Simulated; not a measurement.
**A self-consistent single point of NaLaS2 (P1, 4 atoms in the cell) with the unnamed code**

Method: HSE06, default PAW files made with PBE (plane waves; the unnamed code).

Input:

Input for the unnamed code:
```yaml
crystal:
  lattice:
    - [4.201970, 0.000000, 0.000000]
    - [0.000000, 4.201970, 0.000000]
    - [0.000000, 0.000000, 5.655610]
  atoms:
    - { symbol: Na, position: [0.001080, 0.003298, -0.001117] }
    - { symbol: La, position: [0.498912, 0.495668, 0.501570] }
    - { symbol: S, position: [-0.001495, -0.002045, 0.499175] }
    - { symbol: S, position: [0.501503, 0.503080, 0.000372] }
basis:
  ecutwfc: 420.0
kpoints:
  mp_grid: { grid: [4, 4, 3] }
hamiltonian:
  xc: hse06
  pseudopotentials: { kind: paw }
scf:
  occupations: { method: fixed }
output:
  forces: true
  eigenvalues: true
  stress: true
```

The program printed (abridged):

```
WARN output.stress: scf.convergence.dr2_threshold = 1e-7 eV (the SCF's general default) is looser than the 4e-10 eV advised for a printed stress (1e-10 eV for …
WARN output.stress: scf.exx.energy_threshold = 1e-6 eV is looser than the 4e-8 eV advised for a stress under a hybrid functional (1e-8 eV for each atom of the …
WARN dft: RAYON_NUM_THREADS=1 ignored (pool sized by the plan → 1); use --threads N
Pseudopotentials: kind: paw
Pseudopotential: Na, paw, valence charge 9
Pseudopotential: La, paw, valence charge 11
Pseudopotential: S, paw, valence charge 6
davidson cushion auto → on  (no smearing: the cushion is to keep the highest requested band from converging to the state above it …
Crystal: 4 atoms, lattice volume = 99.859 Å³
Basis set: ecut = 420 eV, 1927 PW (Γ), exchange–correlation on 60×60×80 points (8 copies of the dense FFT grid, shifted against one another)
Bands: 20, of which v1, the nominal top of the filled ones, is band 16 counted from 1 (15 counted from 0)
Symmetry: 1 space group operations
Space group: P1 (ITA 1), of the structure as read, at distance tolerance 4.6e-5 Å
k-points: 26 of 48 (time reversal used)
PAW frozen core: Na, regenerated for the run's functional, and the local potential with it
PAW frozen core: La, regenerated for the run's functional, and the local potential with it
PAW frozen core: S, regenerated for the run's functional, and the local potential with it
Initial density: superposition of atomic densities (neutral atoms: chi_scale 0, normalization atom), corrected by the library's trained network
Initial wavefunctions: pseudopotential atomic-orbital guess
Eigensolver: davidson
Functional: x = pbe(κ = 0.804, μ = 0.2195149727645171), c = pbe(β = 0.06672455060314922), warm-up for x = pbe(κ = 0.804, μ = 0.2195149727645171) + 0.25 (exact − pbe) at short range (hse, ω = 0.20786987370883472 Å⁻¹), c = pbe(β = [...]
   [... inner SCF lines left out ...]
SCF 1 stopped early in 5 iterations: F = -9547.783368 eV  dr2 = 1.65e-5
Functional: x = pbe(κ = 0.804, μ = 0.2195149727645171) + 0.25 (exact − pbe) at short range (hse, ω = 0.20786987370883472 Å⁻¹), c = pbe(β = 0.06672455060314922); HSE06 as pw.x's `hse` composes it (authors' and Libxc's form: `xc: wpbeh`)
Exchange kernel: α = 0.2500, screened, ω = 0.2079 Å⁻¹, Wigner–Seitz truncation, v(0) = 1038.8917 eV·Å³, q-mesh 4×4×3, nearest image of the exchange supercell L = 16.81 Å, pair-density grid 20×20×24, without the augmentation charges, whose exchange [...]
SCF 2 stopped early in 7 iterations: F = -9553.927146 eV  dr2 = 2.79e-6
hybrid outer 1: dexx = +2.011e-2 eV, tail = 5.13e-5 eV
Exchange kernel: α = 0.2500, screened, ω = 0.2079 Å⁻¹, Wigner–Seitz truncation, v(0) = 1038.8917 eV·Å³, q-mesh 4×4×3, nearest image of the exchange supercell L = 16.81 Å, pair-density grid 20×20×24, without the augmentation charges, whose exchange [...]
SCF 3 converged in 5 iterations: F = -9553.926206 eV  dr2 = 1.18e-9
hybrid outer 2: dexx = +1.101e-6 eV, tail = 1.11e-8 eV, Δε = 4.43e-3 eV (about 9.50e-5 eV left of the loop's levels), ΔF = 1.68e-3 eV/Å (tail 3.87e-4)
the search or the solves at the SCF's close seem to have found levels that the self-consistency loop had missed (the run counts 5) …
hybrid SCF converged: 2 outer / 12 inner (+5 warm-up), last move |dexx| = 1.10e-6 eV, tail = 1.11e-8 eV
Stability not checked (fock_operator)
Free energy (F): -9553.926206 eV
Frozen-core exchange: fock
Harris-Foulkes:  -9553.926206 eV  (|F-HF|=5.24e-10)
Internal energy: -9553.926206 eV  (E = F + TS)
E sigma→0 (E₀):  -9553.926206 eV
Fermi energy:    5.368662 eV
--- Per-component energies (eV) ---
  E_band       = -319.026371
  E_kinetic    = 526.357604
  E_local      = -1881.943185  (includes V_loc(G=0)·N_el)
  E_nonlocal   = 266.326934
  E_hartree    = 658.316932
  E_xc         = -301.394696
  E_vxc        = -300.570317  (∫ρ·V_xc dr)
  E_exx        = -87.704938  (= α·E_x^exact, valence–valence)
  E_paw        = -6870.909171  (= ΣΔE_a)
  E_vpaw       = -70.421635  (= ΣTr[D̂ρ^β])
  E_aug_tail   = -0.000041  (compensation charges beyond the density's cutoff)
  E_ewald      = -1862.584974
  E_core_change = -0.390671  (= ΣΔE_core)
  E_smearing   = -0.000000  (= −TS)
  E_closure    = -0.000001  (closes the sum)
  Σ components = -9553.926206   (vs F -9553.926206, Δ=0.00e0)
--- Forces (eV/Å), atoms counted from 1 ---
  atom   1  Na    -0.00399348    -0.01606770     0.02006773
  atom   2  La    -0.00296042     0.02408904    -0.03104891
  atom   3  S      0.01456167    -0.00070588     0.01391853
  atom   4  S     -0.00760857    -0.00732097    -0.00279966
  max |Σ_I F_I| component: 1.38e-4 eV/Å
--- Stress (GPa, compression-positive) ---
       -0.445379       0.000448      -0.000433
        0.000448      -0.450474      -0.000811
       -0.000433      -0.000811      -0.490237
  P = ⅓ Tr σ = -0.4620 GPa (-4.620 kbar)
  The stress holds the Pulay correction. Without it, at fixed plane waves, as pw.x and ABINIT print it: P = -0.4671 GPa
--- Band table (eV; the first three rows and the last of 26) ---
  k-point 0: bands = ["-48.7912", "-28.7769", "-18.9916", "-18.9547", "-18.9546", "-11.3876", "-11.3160", "-11.3160", "-7.4387", "-6.2706", "3.2972", "3.9292", "3.9296", "5.2224", "5.3261", "5.3266", "6.9154", "9.5377", "9.7408", "9.7428"]
  k-point 1: bands = ["-48.7912", "-28.7760", "-18.9924", "-18.9546", "-18.9546", "-11.5444", "-11.3131", "-11.3131", "-7.3942", "-5.7471", "3.0153", "3.6372", "3.9596", "3.9599", "4.9907", "4.9913", "6.9808", "9.5585", "10.2468", "10.6343"]
  k-point 2: bands = ["-48.7912", "-28.7659", "-18.9913", "-18.9583", "-18.9540", "-11.6594", "-11.3683", "-11.2788", "-6.9365", "-6.1943", "2.7335", "3.1453", "3.2532", "4.4055", "5.1147", "5.3317", "8.2361", "9.7043", "9.9617", "10.6311"]
  k-point 25: bands = ["-48.7910", "-28.7339", "-18.9913", "-18.9602", "-18.9601", "-11.6155", "-11.6154", "-11.4623", "-7.3039", "-5.4814", "3.4053", "3.4056", "3.5991", "3.6108", "3.8991", "3.9020", "9.4133", "9.4145", "10.7924", "10.7926"]
```

The run converged, with 17 iterations in all over 3 SCF loops.

The starting cell comes from a database of computed structures (which also holds hypothetical and non-ambient phases and stackings), without a prior relaxation at this level. Its atoms were displaced at random from the sites of space group no. 123. The unnamed code's pressure includes its estimate of the finite-basis (Pulay) stress.

Cost on one core of a shared machine: roughly 2 min.
